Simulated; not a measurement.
HNa, triplet, at the geometry of the source list (a higher spin typed on purpose: for a closed-shell molecule this is an excited state). Base run: CAM-B3LYP/pcseg-1.

The program was given this input:
Input for the program:
```yaml
crystal:
  periodic: [false, false, false]
  atoms:
    - {symbol: Na, position_ang: [0.43450000, 0.13180000, -0.63540000]}
    - {symbol: H, position_ang: [-0.43450000, -0.13180000, 0.63540000]}
basis:
  gaussian:
    orbitals: pcseg-1.json
hamiltonian:
  xc: cam_b3lyp
magnetization: {spin_polarized: true, initial_magnetization: 2}
```
The basis file holds pcseg-1 in the JSON format of the Basis Set Exchange.

Variants of this job, named by their change:

```csv
change,ΔE vs base (mEh)
base,0.000
accuracy = high,0.000
"final_grid = 14, 28, 59",0.000
"final_grid = 10, 20, 41",0.000
lower_state_search = off,0.000
"final_grid = 6, 12, 29",0.000
lower_state_search = full,0.000
"point_charge = charge:0.5 position_ang:1.2099, 2.9065, 2.0938",-0.709
lower_state_search = light,0.000
"point_charge = charge:-1.0 position_ang:3.4211, -1.6086, -0.0638",-17.408
"point_charge = charge:1.0 position_ang:-3.155, 0.8407, -1.9065",-16.077
```
